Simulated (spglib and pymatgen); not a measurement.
**Ca2NiIrO6 in P2₁/c**

Space group P2₁/c (No. 14); a = 5.422 Å, b = 5.632 Å, c = 9.434 Å, α = 90.00°, β = 124.88°, γ = 90.00°

```json
[
 {"atom": "Ca", "site": "4e", "symmetry": "1", "x": "0.2329", "y": "0.9395", "z": "0.2481"},
 {"atom": "Ni", "site": "2c", "symmetry": "-1", "x": "0.0000", "y": "0.0000", "z": "0.5000"},
 {"atom": "Ir", "site": "2b", "symmetry": "-1", "x": "0.5000", "y": "0.5000", "z": "0.5000"},
 {"atom": "O", "site": "4e", "symmetry": "1", "x": "0.6454", "y": "0.0304", "z": "0.2427"},
 {"atom": "O", "site": "4e", "symmetry": "1", "x": "0.8407", "y": "0.1932", "z": "0.0476"},
 {"atom": "O", "site": "4e", "symmetry": "1", "x": "0.2590", "y": "0.2120", "z": "0.4474"}
]
```

**Question.** Do the factor-group analysis of the Γ-point phonons.

**Answer.** Point group 2/m, 20 atoms in the primitive cell, 60 modes. Γ = 12Ag + 12Bg + 18Au + 18Bu. Acoustic: Au + 2Bu. IR active: 17Au + 16Bu. Raman active: 12Ag + 12Bg. Silent: none. (Labels as in phonopy's character tables, standard setting.)

Structure: Materials Project mp-1047142, relaxed with DFT. Worked out with spglib and pymatgen to 0.01 Å.
